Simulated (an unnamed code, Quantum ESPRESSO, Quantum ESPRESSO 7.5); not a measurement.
# Screening and band shifts of 2H-ScBr2, 1 layer

How does 2H-ScBr2, 1 layer respond to a gate-like field without added charge?

Program: Quantum ESPRESSO 7.5. Level of theory: plane-wave DFT, PBE, GBRV ultrasoft pseudopotentials (geometry and cross-check by the unnamed code with PAW datasets; geometry under PBE). Results are calculated unless marked as measured.

Report form: the programs' logs are mostly left out.

## 1. Set-up

The cell holds 3 atoms: 2 Br and 1 Sc. Cell: a = 3.737 Å, b = 3.737 Å, c = 20.678 Å, α = 90.0°, β = 90.0°, γ = 120.0°. It derives from ScBr2. Vacuum lies along c.

This sheet is a model structure: its symmetry is held, and its stability is not tested here.

This run has no spin polarisation although its electron count is odd. A spin-polarised state was not tried and may lie lower.

## 2. Relaxation with the unnamed code

The geometry comes first, from a plane-wave PAW code, so that the later runs on this slab share one structure.

Input file input.yaml:

```yaml
crystal:
  lattice:
    - [3.73692, 0.0, 0.0]
    - [-1.86846, 3.2362676519, 0.0]
    - [0.0, 0.0, 20.6782430432]
  atoms:
    - { symbol: Br, position: [0.3333333333, 0.6666666667, 0.4110600684] }
    - { symbol: Sc, position: [0.0, 0.0, 0.5] }
    - { symbol: Br, position: [0.3333333333, 0.6666666667, 0.5889399316] }
kpoints:
  mp_grid: { grid: [12, 12, 1] }
hamiltonian:
  xc: pbe
scf:
  occupations: { method: fermi_dirac, width: 0.05 }
  convergence: { dr2_threshold: 1.0e-08 }
efield:
  axis: 3
  dipole_correction: true
  ramp_position: 0.97
  ramp_width: 0.04
relax:
  f_tol: 0.01
  cell: { fix: [c, alpha, beta] }
output:
  write_potential: true
  write_density: true
  volumetric_format: npy
```

Run with:

```console
> dft run input.yaml --threads 4 --pin off --max-ram 8192MiB --backend cpu --events-out ev --progress --plain --runs-dir out
```

The job ended after 12 s (4 threads of Arm Neoverse V1, shared host; peak memory 0.51 GiB; 45 s of CPU time).

Relaxation path:

```
step  energy less that of the first step (eV)  largest force component (eV/Å)  pressure (GPa)  volume (Å³)
   1                                   0.0000                          0.7688           -1.11       250.08
   2                                  -0.0546                          0.5865            0.38       251.04
   3                                  -0.1005                          0.0880           -0.19       246.87
   4                                  -0.1023                          0.0154           -0.05       245.45
   5                                  -0.1025                          0.0016            0.00       244.72
  6*                                  -0.1023                          0.0016            0.00       244.72
```

Relaxation steps marked * repeat the geometry before them on a plane-wave basis chosen anew for their cell, so energy and pressure can jump there.

Forces are held to the 6 operations that the run works with; a distortion that breaks them can't arise in this run.

```
cell as run  before  after  change
      a (Å)   3.737  3.697  -1.1 %
      b (Å)   3.737  3.697  -1.1 %
```

The atoms that moved most (Å, along periodic axes as changes of fractional coordinates times the final cell, across vacuum about the mean position):

```
atom     dx     dy      dz  length
 Br1  0.000  0.000   0.110   0.110
 Br3  0.000  0.000  -0.110   0.110
```

Final coordinates:

```xyz
3
Lattice="3.6967 0.0000 0.0000 -1.8484 3.2014 0.0000 0.0000 0.0000 20.6782" Properties=species:S:1:pos:R:3
Br    0.0000    2.1343    8.6096
Sc    0.0000    0.0000   10.3391
Br    0.0000    2.1343   12.0687
```

Numbers from this step:

```
free energy                     : -7706.7868 eV
energy at zero smearing         : -7706.7719 eV
smearing term TS                : 0.02977 eV
Fermi energy                    : -0.3040 eV
symmetry operations             : 6
work function of the upper face : 3.954 eV
work function of the lower face : 3.954 eV
dipole along the normal         : 2.83e-7 e·Å
```

## 3. SCF with pw.x: no field

The zero-field run is the reference. tefield and dipfield are on already, so that all runs share k-points and boundary.

Level of this step: plane-wave DFT, PBE, GBRV ultrasoft pseudopotentials (Quantum ESPRESSO 7.5).

Input file f0.in:

```
&control
  prefix = 'f0'
  outdir = './out'
  pseudo_dir = './pseudo'
  calculation = 'scf'
  tprnfor = .true.
  tefield = .true.
  dipfield = .true.
/
&system
  ibrav = 0
  nat = 3
  ntyp = 2
  ecutwfc = 40
  ecutrho = 200
  occupations = 'smearing'
  smearing = 'fd'
  degauss = 0.004
  edir = 3
  emaxpos = 0.97
  eopreg = 0.04
  eamp = 0.0
/
&electrons
  conv_thr = 1e-09
  mixing_beta = 0.4
  electron_maxstep = 120
  mixing_mode = 'plain'
/
ATOMIC_SPECIES
  Br  79.9040  br_pbe_v1.4.uspp.F.UPF
  Sc  44.9559  sc_pbe_v1.uspp.F.UPF
CELL_PARAMETERS angstrom
  3.69671494237025 -0.00000000000000 -0.00000000000000
  -1.84835747118512 3.20144905064216 0.00000000000000
  -0.00000000000000 -0.00000000000000 20.67824304320000
ATOMIC_POSITIONS crystal
  Br  0.333333333333 0.666666666667 0.416359032696
  Sc  -0.000000000000 -0.000000000000 0.499999998583
  Br  0.333333333333 0.666666666667 0.583640968722
K_POINTS automatic
  12 12 1 0 0 0
```

Run with:

```console
> OMP_NUM_THREADS=1 mpirun -n 4 pw.x -nk 4 -in f0.in > f0.out
```

Numbers from this step:

| Item | Value |
| --- | --- |
| free energy | -2562.7294 eV |
| energy at zero smearing | -2562.7123 eV |
| Fermi energy | -0.3052 eV |
| dipole along the normal | 0 e·Å |

The run needed 11 iterations to bring the estimated error under 1e-09 Ry; the largest force on any atom, held or free, is 0.01 eV/Å.

## 4. Electrostatic potential

The vacuum level is read from the electrostatic potential (plot_num = 11), averaged over planes.

Input file f0.pot.in:

```
&inputpp
  prefix = 'f0'
  outdir = './out'
  filplot = 'f0.pot.dat'
  plot_num = 11
/
```

Run with:

```console
> OMP_NUM_THREADS=1 mpirun -n 4 pp.x -in f0.pot.in > f0.pot.out
```

Numbers from this step:

* work function of the upper face: 3.951 eV
* slope of the potential above: -5.42e-6 eV/Å
* upper vacuum line continued to the top atoms, over the Fermi level: 3.951 eV
* work function of the lower face: 3.951 eV
* slope of the potential below: 6.48e-6 eV/Å
* lower vacuum line continued to the bottom atoms, over the Fermi level: 3.951 eV

The vacuum is flat to 0.1 meV/Å, so its level is well defined. Inside the slab the curve depends on the local part of the pseudopotentials; only the vacuum level has a meaning of its own.

## 5. Band structure: no field

A bands run reads the converged density and follows the path given under K_POINTS.

f0.bands.in is the input of step 3 with these lines changed:

```diff
@@ -1,7 +1,6 @@
 &control
-  prefix = 'f0'
+  prefix = 'f0.bands'
   outdir = './out'
   pseudo_dir = './pseudo'
-  calculation = 'scf'
-  tprnfor = .true.
+  calculation = 'bands'
   tefield = .true.
@@ -22,8 +21,9 @@
   eamp = 0.0
+  nbnd = 18
 /
 &electrons
-  conv_thr = 1e-09
+  conv_thr = 1e-07
   mixing_beta = 0.4
   electron_maxstep = 120
-  mixing_mode = 'plain'
+  mixing_mode = 'local-TF'
 /
@@ -40,3 +40,7 @@
   Br  0.333333333333 0.666666666667 0.583640968722
-K_POINTS automatic
-  12 12 1 0 0 0
+K_POINTS crystal_b
+4
+  0.0000000000 0.0000000000 0.0000000000 14
+  0.5000000000 0.0000000000 0.0000000000 14
+  0.3333333333 0.3333333333 0.0000000000 14
+  0.0000000000 0.0000000000 0.0000000000 1
```

Run with:

```console
> cp -r out/f0.save out/f0.bands.save
> cp out/f0.xml out/f0.bands.xml
> OMP_NUM_THREADS=1 mpirun -n 4 pw.x -nk 4 -in f0.bands.in > f0.bands.out
```

Band numbers count within the set of bands kept for display. The electronic bands at the labelled points (eV, zero at the Fermi level; # counts the bands kept):

```
  point     #3     #4     #5     #6     #7    #8    #9   #10
      Γ  -3.69  -3.69  -3.35  -3.35   0.47  1.38  1.38  1.60
halfway  -4.76  -3.94  -3.82  -3.80   0.00  1.53  1.61  1.67
      M  -5.38  -4.20  -3.93  -3.89  -0.34  2.05  2.07  2.07
halfway  -5.34  -4.57  -4.57  -3.89   0.01  1.79  2.20  2.22
      K  -5.44  -5.30  -4.96  -3.90   0.40  1.51  2.14  2.30
halfway  -4.91  -4.20  -4.06  -3.82   0.01  1.42  1.73  1.85
      Γ  -3.69  -3.69  -3.35  -3.35   0.47  1.38  1.38  1.60
```

## 6. SCF with pw.x: field 0.1 V/Å

eamp is the field in Hartree atomic units (1 a.u. = 51.42 V/Å). With dipfield on, it is the field in the vacuum beside an isolated sheet. The run starts from the density of the one before.

f1.in is the input of step 3 with these lines changed:

```diff
@@ -1,3 +1,3 @@
 &control
-  prefix = 'f0'
+  prefix = 'f1'
   outdir = './out'
@@ -21,3 +21,3 @@
   eopreg = 0.04
-  eamp = 0.0
+  eamp = 0.00194469
 /
@@ -28,2 +28,3 @@
   mixing_mode = 'plain'
+  startingpot = 'file'
 /
```

Run with:

```console
> cp -r out/f0.save out/f1.save
> OMP_NUM_THREADS=1 mpirun -n 4 pw.x -nk 4 -in f1.in > f1.out
```

Numbers from this step:

| Quantity | Value |
| --- | --- |
| free energy | -2562.7310 eV |
| energy at zero smearing | -2562.7140 eV |
| Fermi energy | -0.29 eV |
| dipole along the normal | 0.03279 e·Å |

The dipole goes from -0.0000 to 0.0328 e Å, 0.3279 e Å per V/Å.

## 7. Electrostatic potential

Input file f1.pot.in:

```
&inputpp
  prefix = 'f1'
  outdir = './out'
  filplot = 'f1.pot.dat'
  plot_num = 11
/
```

Run with:

```console
> OMP_NUM_THREADS=1 mpirun -n 4 pp.x -in f1.pot.in > f1.pot.out
```

This step gave:

| Quantity | Value |
| --- | --- |
| slope of the potential above | 0.09999 eV/Å |
| upper vacuum line continued to the top atoms, over the Fermi level | 3.874 eV |
| slope of the potential below | 0.1000 eV/Å |
| lower vacuum line continued to the bottom atoms, over the Fermi level | 4.029 eV |

The slope in the vacuum is 0.100 eV/Å for an applied 0.10 V/Å, as it should be.

## 8. Ground state: field 0.2 V/Å

f2.in is the input of step 6 with these lines changed:

```diff
@@ -1,3 +1,3 @@
 &control
-  prefix = 'f1'
+  prefix = 'f2'
   outdir = './out'
@@ -21,3 +21,3 @@
   eopreg = 0.04
-  eamp = 0.00194469
+  eamp = 0.00388938
 /
```

Run with:

```console
> cp -r out/f0.save out/f2.save
> OMP_NUM_THREADS=1 mpirun -n 4 pw.x -nk 4 -in f2.in > f2.out
```

Numbers from this step:

- free energy: -2562.7359 eV
- energy at zero smearing: -2562.7189 eV
- Fermi energy: -0.2753 eV
- dipole along the normal: 0.06569 e·Å

The dipole goes from -0.0000 to 0.0657 e Å, 0.3284 e Å per V/Å.

## 9. Potential by pp.x

Input file f2.pot.in:

```
&inputpp
  prefix = 'f2'
  outdir = './out'
  filplot = 'f2.pot.dat'
  plot_num = 11
/
```

Run with:

```console
> OMP_NUM_THREADS=1 mpirun -n 4 pp.x -in f2.pot.in > f2.pot.out
```

Read from the output:

- slope of the potential above: 0.2000 eV/Å
- upper vacuum line continued to the top atoms, over the Fermi level: 3.797 eV
- slope of the potential below: 0.2000 eV/Å
- lower vacuum line continued to the bottom atoms, over the Fermi level: 4.109 eV

The slope in the vacuum is 0.200 eV/Å for an applied 0.20 V/Å, as it should be.

## 10. Band structure: field 0.2 V/Å

f2.bands.in is the input of step 5 with these lines changed:

```diff
@@ -1,3 +1,3 @@
 &control
-  prefix = 'f0.bands'
+  prefix = 'f2.bands'
   outdir = './out'
@@ -20,3 +20,3 @@
   eopreg = 0.04
-  eamp = 0.0
+  eamp = 0.00388938
   nbnd = 18
```

Run with:

```console
> cp -r out/f2.save out/f2.bands.save
> cp out/f2.xml out/f2.bands.xml
> OMP_NUM_THREADS=1 mpirun -n 4 pw.x -nk 4 -in f2.bands.in > f2.bands.out
```

Band numbers count within the set of bands kept for display. Electronic bands along the path, in eV, zero at the Fermi level; # counts the bands kept:

```
  point     #3     #4     #5     #6     #7    #8    #9   #10
      Γ  -3.70  -3.70  -3.34  -3.34   0.47  1.38  1.38  1.60
halfway  -4.75  -3.94  -3.86  -3.77   0.01  1.53  1.61  1.67
      M  -5.38  -4.21  -3.92  -3.89  -0.34  2.05  2.06  2.07
halfway  -5.34  -4.62  -4.53  -3.89   0.02  1.79  2.20  2.23
      K  -5.42  -5.30  -4.96  -3.90   0.40  1.51  2.14  2.30
halfway  -4.91  -4.20  -4.05  -3.82   0.01  1.42  1.73  1.85
      Γ  -3.70  -3.70  -3.34  -3.34   0.47  1.38  1.38  1.60
```

Upper empty bands that drop with the field can be states of the vacuum, held by the sawtooth; they depend on the cell's width.

## 11. SCF with pw.x: field 0.4 V/Å

f3.in is the input of step 8 with these lines changed:

```diff
@@ -1,3 +1,3 @@
 &control
-  prefix = 'f2'
+  prefix = 'f3'
   outdir = './out'
@@ -21,3 +21,3 @@
   eopreg = 0.04
-  eamp = 0.00388938
+  eamp = 0.00777876
 /
```

Run with:

```console
> cp -r out/f0.save out/f3.save
> OMP_NUM_THREADS=1 mpirun -n 4 pw.x -nk 4 -in f3.in > f3.out
```

Read from the output:

```
free energy             : -2562.7556 eV
energy at zero smearing : -2562.7386 eV
Fermi energy            : -0.2482 eV
dipole along the normal : 0.1314 e·Å
```

The dipole goes from -0.0000 to 0.1314 e Å, 0.3284 e Å per V/Å.

## 12. Electrostatic potential

Input file f3.pot.in:

```
&inputpp
  prefix = 'f3'
  outdir = './out'
  filplot = 'f3.pot.dat'
  plot_num = 11
/
```

Run with:

```console
> OMP_NUM_THREADS=1 mpirun -n 4 pp.x -in f3.pot.in > f3.pot.out
```

Read from the output:

- slope of the potential above: 0.4000 eV/Å
- upper vacuum line continued to the top atoms, over the Fermi level: 3.646 eV
- slope of the potential below: 0.4000 eV/Å
- lower vacuum line continued to the bottom atoms, over the Fermi level: 4.271 eV

The slope in the vacuum is 0.400 eV/Å for an applied 0.40 V/Å, as it should be.

Each curve counts from the Fermi level of its own run.

The runs together. Table of potential energy by z:

```
z (Å)  potential at 0 V/Å (eV)  potential at 0.1 V/Å (eV)  potential at 0.2 V/Å (eV)  potential at 0.4 V/Å (eV)
    0                     3.95                       3.56                       3.17                       2.39
    1                     3.95                       3.27                       2.59                       1.23
    2                     3.95                       3.37                       2.79                       1.63
    3                     3.95                       3.47                       2.99                       2.03
    4                     3.95                       3.57                       3.19                       2.43
    5                     3.95                       3.67                       3.39                       2.83
    6                     3.94                       3.76                       3.57                       3.21
    7                     3.68                       3.59                       3.50                       3.32
    8                    -1.83                      -1.86                      -1.90                      -1.96
    9                    -1.49                      -1.51                      -1.53                      -1.57
   10                    -8.44                      -8.45                      -8.45                      -8.47
   11                    -5.00                      -4.99                      -4.98                      -4.95
   12                     5.84                       5.86                       5.88                       5.93
   13                     1.53                       1.58                       1.62                       1.72
   14                     3.86                       3.97                       4.09                       4.34
   15                     3.95                       4.16                       4.38                       4.82
   16                     3.95                       4.27                       4.58                       5.22
   17                     3.95                       4.37                       4.78                       5.62
   18                     3.95                       4.47                       4.98                       6.02
   19                     3.95                       4.57                       5.18                       6.42
   20                     3.95                       4.66                       5.37                       6.79
```

## 13. Band structure: field 0.4 V/Å

f3.bands.in is the input of step 10 with these lines changed:

```diff
@@ -1,3 +1,3 @@
 &control
-  prefix = 'f2.bands'
+  prefix = 'f3.bands'
   outdir = './out'
@@ -20,3 +20,3 @@
   eopreg = 0.04
-  eamp = 0.00388938
+  eamp = 0.00777876
   nbnd = 18
```

Run with:

```console
> cp -r out/f3.save out/f3.bands.save
> cp out/f3.xml out/f3.bands.xml
> OMP_NUM_THREADS=1 mpirun -n 4 pw.x -nk 4 -in f3.bands.in > f3.bands.out
```

Band numbers count within the set of bands kept for display. Electronic bands along the path, in eV, zero at the Fermi level; # counts the bands kept:

```
  point     #3     #4     #5     #6     #7    #8    #9   #10
      Γ  -3.71  -3.71  -3.33  -3.33   0.47  1.38  1.38  1.60
halfway  -4.74  -3.94  -3.90  -3.72   0.01  1.52  1.62  1.67
      M  -5.39  -4.23  -3.90  -3.89  -0.34  2.05  2.06  2.07
halfway  -5.35  -4.66  -4.48  -3.88   0.02  1.79  2.20  2.23
      K  -5.39  -5.30  -4.95  -3.89   0.40  1.51  2.14  2.30
halfway  -4.89  -4.23  -4.04  -3.80   0.01  1.41  1.73  1.85
      Γ  -3.71  -3.71  -3.33  -3.33   0.47  1.38  1.38  1.60
```

Upper empty bands that drop with the field can be states of the vacuum, held by the sawtooth; they depend on the cell's width.

## 14. Valence density

plot_num = 0 writes the valence density.

Input file f0.rho.in:

```
&inputpp
  prefix = 'f0'
  outdir = './out'
  filplot = 'f0.rho.dat'
  plot_num = 0
/
```

Run with:

```console
> OMP_NUM_THREADS=1 mpirun -n 4 pp.x -in f0.rho.in > f0.rho.out
```

Numbers from this step:

| Item | Value |
| --- | --- |
| electrons by integration | 25.00 e |

The valence density, planar mean oscillates, so the rows of the table below give means over windows of 1 Å about each position, cut where the curve ends. Its maxima inside the range that stand out by 2 % of the span (Å: e/Å³): 8.6: 0.387, 10.3: 0.798, 12.1: 0.387. Its minima: 9.5: 0.266, 11.1: 0.266.

Mean over planes. Valence density, planar mean against z; means over each step:

z (Å), valence density, planar mean (e/Å³) and a bar:
```
        5      0.000 
        6      0.001 
        7      0.024 #
        8      0.238 ############
        9      0.340 ##################
       10      0.579 ##############################
       11      0.422 ######################
       12      0.351 ##################
       13      0.148 ########
       14      0.008 
       15      0.000 
       16      0.000
```

Valence density in the ca plane at fractional y = 0.667, with atoms of Br within 0.2 Å of it. It is the smooth field of the valence electrons, not physical close to the nuclei.

Ten steps, logarithmic in the rise over the least value, from '0' (0.0 e/Å³) to '9' (2.4 e/Å³), each cell a mean:
```
00000000000000000123333444433332100000000000
00000000000000000122333455433322100000000000
00000000000000001234444444444443210000000000
00000000000000002356665433456665320000000000
00000000000000013578876543567887531000000000
00000000000000014687777544577778642000000000
00000000000000024688977644677988642000000000
00000000000000013687787544578778631000000000
00000000000000012567776533567776531000000000
00000000000000001345655444455654310000000000
```
Columns run along c (16.0 Å, from fractional 0.07 to 0.85 of the cell), rows up along a (3.7 Å). Atoms in or near the plane, at fractional coordinates: Br at (0.42, 0.33), Br at (0.58, 0.33).

The density integrates to 25.000 electrons, as the 25 of the input ask.

## 15. Density by pp.x

Input file f2.rho.in:

```
&inputpp
  prefix = 'f2'
  outdir = './out'
  filplot = 'f2.rho.dat'
  plot_num = 0
/
```

Run with:

```console
> OMP_NUM_THREADS=1 mpirun -n 4 pp.x -in f2.rho.in > f2.rho.out
```

(Part 1 of 2 ends here.)

[Logs are printed without paths, hosts, clocks, repeated set-up lines and the standing remarks that a program may print on its own settings, such as how far it seeks lower states.]

[Hosts, paths, dates, database ids (printed as entryN), source tags and the programs' standing remarks are cut or masked in the printed files.]

[Maps of the electrostatic potential energy from the unnamed code leave out the sawtooth potential of an applied field or a dipole correction, so their vacuum need not be flat; planar profiles and work functions include it.]
